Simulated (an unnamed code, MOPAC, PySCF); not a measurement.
Potential energy curve for NH, triplet.

Computed with: FCI = full CI/cc-pVTZ, frozen core (unnamed code); UHF/cc-pVTZ (unnamed code); UMP2 = unnamed code with MP2 on UHF/cc-pVTZ, frozen core; UCCSD = CCSD on UHF/cc-pVTZ, frozen core (unnamed code); UCCSD(T) = CCSD(T) on UHF/cc-pVTZ, frozen core run with the unnamed code; CASSCF(6,5)/cc-pVTZ (unnamed code); MRCISD+Q = unnamed code with FIC MRCISD+Q on CASSCF(6,5)/cc-pVTZ, frozen core; NEVPT2 = SC NEVPT2 on CASSCF(6,5)/cc-pVTZ, frozen core (unnamed code); NEVPT4(SD) = unnamed code with FIC NEVPT4(SD) on CASSCF(6,5)/cc-pVTZ, frozen core; UCCSDT = CCSDT on UHF/cc-pVTZ, frozen core run with the unnamed code; UCCSDT(Q) = CCSDT(Q) on UHF/cc-pVTZ, frozen core in the unnamed code; UKS-B3LYP = unnamed code with unrestricted B3LYP/cc-pVTZ; UKS-PBE = unrestricted PBE/cc-pVTZ (unnamed code); PM3, unrestricted, heats of formation (MOPAC); AM1, unrestricted, heats of formation (MOPAC); UKS-B3LYP/6-31G* = PySCF with unrestricted B3LYP/6-31G*, spherical d; UMP2/3-21G = PySCF with unrestricted MP2 (frozen core)/3-21G; UKS-B3LYP/6-311+G** = unrestricted B3LYP/6-311+G**, spherical d (PySCF 2.14.0); UKS-B3LYP/3-21G = unrestricted B3LYP/3-21G (PySCF).

Minimum and curvature come from a quartic fit to the scan points round the minimum, the wavenumber from the most abundant isotopes. The energy at the longest distance isn't given for restricted levels, nor where a curve turns over.

| method | R at the minimum / Å | force constant / mdyn Å⁻¹ | E(3.44 Å) − E(min) / kcal/mol | harmonic wavenumber / cm⁻¹ |
|---|---|---|---|---|
| FCI | 1.040 | 5.89 | 79.2 | 3260 |
| UHF | 1.021 | 6.83 | 50.8 | 3510 |
| UMP2 | 1.031 | 6.39 | 76.2 | 3400 |
| UCCSD | 1.037 | 6.02 | 78.1 | 3300 |
| UCCSD(T) | 1.039 | 5.92 | 79.1 | 3270 |
| CASSCF(6,5) | 1.047 | 5.47 | 64.2 | 3140 |
| MRCISD+Q | 1.039 | 5.92 | 78.6 | 3270 |
| NEVPT2 | 1.043 | 5.82 | 76.9 | 3240 |
| NEVPT4(SD) | 1.040 | 5.89 | 78.3 | 3260 |
| UCCSDT | 1.039 | 5.90 | 79.1 | 3260 |
| UCCSDT(Q) | 1.040 | 5.89 | 79.2 | 3260 |
| UKS-B3LYP | 1.041 | 5.86 | 86.8 | 3250 |
| UKS-PBE | 1.051 | 5.56 | 87.3 | 3170 |
| PM3 | 0.974 | 7.07 | 91.7 | 3570 |
| AM1 | 0.987 | 6.74 | 88.5 | 3490 |
| UKS-B3LYP/6-31G* | 1.048 | 5.78 | 84.0 | 3230 |
| UMP2/3-21G | 1.062 | 5.15 | 53.7 | 3050 |
| UKS-B3LYP/6-311+G** | 1.043 | 5.87 | 86.4 | 3260 |
| UKS-B3LYP/3-21G | 1.076 | 4.71 | 76.4 | 2910 |

The unrestricted determinant behind UHF, UMP2, UCCSD, UCCSD(T), UCCSDT, UCCSDT(Q), UMP2/3-21G is spin-contaminated at 1.37 to 3.44 Å (<S²> up to 3.0, against 2.00 for a pure triplet). The unrestricted determinant behind UKS-B3LYP, UKS-B3LYP/6-31G*, UKS-B3LYP/6-311+G**, UKS-B3LYP/3-21G is spin-contaminated at 1.63 to 3.44 Å (<S²> up to 3.0, against 2.00 for a pure triplet). The unrestricted determinant behind UKS-PBE is spin-contaminated at 1.80 to 3.44 Å (<S²> up to 3.0, against 2.00 for a pure triplet).
